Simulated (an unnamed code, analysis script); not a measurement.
# Dzyaloshinskii–Moriya energy of a CoTeO4 monolayer, part 2 of 2

Wanted: sign and size of the DM energy of a CoTeO4 monolayer.

unnamed code; PBE, PAW set soft_2.

So far. Step 2 (Two spin channels first): The run ends ferromagnetic, with a net moment of 3 μB a cell. With one Co atom carrying the moment, parallel order of its images is forced by the cell, not found. Step 3 (Cycloid, from the normal towards q): The largest moment is 2.49 μB, and the net moment 0.015 μB.

### Step 3. Cycloid, from the normal towards q (continued)

Level of this step: unnamed-code DFT on spinors with spin-orbit coupling, a commensurate spiral in a supercell with locked directions; PBE, PAW default (unnamed code).

Spin moment in the atom's sphere by atom:

```
atom  x (μB)  y (μB)  z (μB)  size
 Co1    0.00    0.00    2.48  2.48
 Co2    2.16    0.00   -1.25  2.49
 Co3   -2.15    0.00   -1.24  2.48
 Te4    0.00    0.00    0.00  0.00
 Te5    0.00    0.00    0.00  0.00
 Te6    0.00    0.00    0.00  0.00
  O7    0.11    0.00   -0.07  0.13
  O8   -0.12    0.00   -0.06  0.13
  O9    0.00    0.00    0.13  0.13
 O10    0.00    0.00    0.13  0.13
 O11    0.12    0.00   -0.06  0.13
 O12   -0.11    0.00   -0.07  0.13
 O13    0.00    0.00    0.05  0.05
 O14    0.04    0.00   -0.02  0.05
 O15   -0.04    0.00   -0.02  0.05
 O16    0.04    0.00   -0.03  0.05
 O17   -0.04    0.00   -0.02  0.05
 O18    0.00    0.00    0.05  0.05
```

### Step 4. Cycloid, from the normal against q

The same cycloid turning the other way: exchange and anisotropy cost the same, and only the Dzyaloshinskii–Moriya term changes sign.

File input.yaml:

```yaml
crystal:
  lattice:
    - [16.408959, 0.0, 0.0]
    - [0.0, 3.091475, 0.0]
    - [0.0, 0.0, 17.183464]
  atoms:
    - { symbol: Co, position: [0.0, 0.5, 0.5], spin: 2.49, spin_axis: [0.0, 0.0, 1.0] }
    - { symbol: Co, position: [0.3333333333, 0.5, 0.5], spin: 2.49, spin_axis: [-0.866025, 0.0, -0.5] }
    - { symbol: Co, position: [0.6666666667, 0.5, 0.5], spin: 2.49, spin_axis: [0.866025, 0.0, -0.5] }
    - { symbol: Te, position: [0.1666666667, 0.0, 0.5] }
    - { symbol: Te, position: [0.5, 0.0, 0.5] }
    - { symbol: Te, position: [0.8333333333, 0.0, 0.5] }
    - { symbol: O, position: [0.2696843333, 0.0, 0.448323] }
    - { symbol: O, position: [0.6030176667, 0.0, 0.448323] }
    - { symbol: O, position: [0.936351, 0.0, 0.448323] }
    - { symbol: O, position: [0.063649, 0.0, 0.551677] }
    - { symbol: O, position: [0.3969823333, 0.0, 0.551677] }
    - { symbol: O, position: [0.7303156667, 0.0, 0.551677] }
    - { symbol: O, position: [0.1207566667, 0.5, 0.436466] }
    - { symbol: O, position: [0.45409, 0.5, 0.436466] }
    - { symbol: O, position: [0.7874233333, 0.5, 0.436466] }
    - { symbol: O, position: [0.2125766667, 0.5, 0.563534] }
    - { symbol: O, position: [0.54591, 0.5, 0.563534] }
    - { symbol: O, position: [0.8792433333, 0.5, 0.563534] }
kpoints:
  mp_grid: { grid: [1, 6, 1] }
hamiltonian:
  xc: pbe
scf:
  occupations: { method: fermi_dirac, width: 0.02 }
  max_iter: 120
  convergence: { dr2_threshold: 1.0e-08 }
basis:
  ecutwfc: 420.0
magnetization:
  noncollinear: true
  spin_orbit: true
  spin_locking: { lock_directions: true }
output:
  hubbard: { sites: [{ species: Co, l: d }] }
```

Started as:

```
> dft run input.yaml --threads 2 --pin off --max-ram 8192MiB --backend cpu --events-out ev --progress --plain --runs-dir out
```

Numbers of over 12 decimals in the logs are rounded to 6 here.

What it wrote:

```text
[...]
Crystal: 18 atoms, lattice volume = 871.681 Å³
Basis set: ecut = 420 eV, 17033 PW (Γ)
Bands: 208, of which v1, the nominal top of the filled ones, is band 171 counted from 1 (170 counted from 0)
Symmetry: 1 space group operations + 1 with time reversal
[...]
k-points: 6
Projection manifold: j_resolved (fully-relativistic pseudo-atomic orbitals)
[...]
k-point 2: bands = [... 167 lower, -2.7549, -2.6199, -2.6115, -2.5771, -1.6742, -1.6730, -1.6709, -0.6808, ... 33 higher]
  k-point 5: bands = [... 167 lower, -2.7740, -2.7230, -2.7004, -2.6854, -1.6815, -1.6805, -1.6732, -1.1594, ... 33 higher]
--- Occupation matrices: 3 shells (Löwdin-built; ε = 2.00e-2, provisional) ---
  Co0 d_3D: site group C2h (2/m)
[...]
Co1 d_3D: site group C2h (2/m)
[...]
Co2 d_3D: site group C2h (2/m)
[...]
[key lines of the parts left out:]
SCF converged after 34 iterations
Magnetization: |M| = 0.0149 μB,  M = (+0.0133, -0.0000, -0.0068) μB
Free energy (F): -43120.237013 eV
Fermi energy:    -2.255639 eV
```

Elapsed: 23 min, on 2 threads of Arm Neoverse V1, shared host; peak memory 6 GiB.

The largest moment is 2.49 μB, and the net moment 0.015 μB.

Spin moment in the atom's sphere by atom:

```
atom  x (μB)  y (μB)  z (μB)  size
 Co1    0.00    0.00    2.48  2.48
 Co2   -2.15    0.00   -1.24  2.48
 Co3    2.16    0.00   -1.25  2.49
 Te4    0.00    0.00    0.00  0.00
 Te5    0.00    0.00    0.00  0.00
 Te6    0.00    0.00    0.00  0.00
  O7   -0.11    0.00   -0.07  0.13
  O8    0.12    0.00   -0.06  0.13
  O9    0.00    0.00    0.13  0.13
 O10    0.00    0.00    0.13  0.13
 O11   -0.12    0.00   -0.06  0.13
 O12    0.11    0.00   -0.07  0.13
 O13    0.00    0.00    0.05  0.05
 O14   -0.04    0.00   -0.02  0.05
 O15    0.04    0.00   -0.03  0.05
 O16   -0.04    0.00   -0.02  0.05
 O17    0.04    0.00   -0.02  0.05
 O18    0.00    0.00    0.05  0.05
```

### Step 5. Parallel, along the normal

input.yaml, as its differences from that of step 4:

```diff
@@ -7,4 +7,4 @@
     - { symbol: Co, position: [0.0, 0.5, 0.5], spin: 2.49, spin_axis: [0.0, 0.0, 1.0] }
-    - { symbol: Co, position: [0.3333333333, 0.5, 0.5], spin: 2.49, spin_axis: [-0.866025, 0.0, -0.5] }
-    - { symbol: Co, position: [0.6666666667, 0.5, 0.5], spin: 2.49, spin_axis: [0.866025, 0.0, -0.5] }
+    - { symbol: Co, position: [0.3333333333, 0.5, 0.5], spin: 2.49, spin_axis: [0.0, 0.0, 1.0] }
+    - { symbol: Co, position: [0.6666666667, 0.5, 0.5], spin: 2.49, spin_axis: [0.0, 0.0, 1.0] }
     - { symbol: Te, position: [0.1666666667, 0.0, 0.5] }
```

What it wrote:

```text
[...]
Crystal: 18 atoms, lattice volume = 871.681 Å³
Basis set: ecut = 420 eV, 17033 PW (Γ)
Bands: 208, of which v1, the nominal top of the filled ones, is band 171 counted from 1 (170 counted from 0)
Symmetry: 6 space group operations + 6 with time reversal
[...]
k-points: 4 of 6
Projection manifold: j_resolved (fully-relativistic pseudo-atomic orbitals)
[...]
k-point 2: bands = [... 167 lower, -2.6732, -2.6305, -2.5566, -2.5566, -1.6636, -1.6579, -1.6579, -0.6970, ... 33 higher]
  k-point 3: bands = [... 167 lower, -2.6368, -2.5918, -2.5462, -2.5462, -1.7075, -1.7063, -1.7063, -0.6587, ... 33 higher]
--- Occupation matrices: 3 shells (Löwdin-built; ε = 2.00e-2, provisional) ---
  Co0 d_3D: site group C2h (2/m)
[...]
Co1 d_3D: site group C2h (2/m)
[...]
Co2 d_3D: site group C2h (2/m)
[...]
[key lines of the parts left out:]
SCF converged after 17 iterations
Magnetization: |M| = 8.9457 μB,  M = (+0.0110, -0.0000, +8.9457) μB
Free energy (F): -43120.197115 eV
Fermi energy:    -2.237301 eV
```

Run time: 9 min. Hardware: 2 threads; peak memory 5.7 GiB.

The largest moment is 2.48 μB, and the net moment 8.95 μB.

### Step 6. The senses compared

Energies of the textures:

```
                           texture  energy (meV a small cell)
cycloid, from the normal towards q                          0
cycloid, from the normal against q                          0
        parallel, along the normal                       13.3
```

### Step 7. Outcome

- cycloids, towards q less against q: 0 meV a small cell
- wavelength: 16.4 Å
- turn a cell: 120°

The two cycloids have exactly one energy, as where symmetry joins them: no Dzyaloshinskii–Moriya term acts along this q. The parallel state lies 13.3 meV over the lower cycloid. A short period weighs near neighbours most and does not give the long-wavelength DM constant. The 3 supercell runs took 55 min of wall time, added up. The cell was taken as built, with atoms unrelaxed.

[Logs and program files are shortened in this print: banners, set-up blocks, solver, clock and traceback lines can be left out without a mark of their own.]

[Logs are printed without paths, hosts, clocks, repeated set-up lines and the standing remarks that a program may print on its own settings, such as how far it seeks lower states.]

[Hosts, paths, dates, database ids (printed as entryN), source tags and the programs' standing remarks are cut or masked in the printed files.]
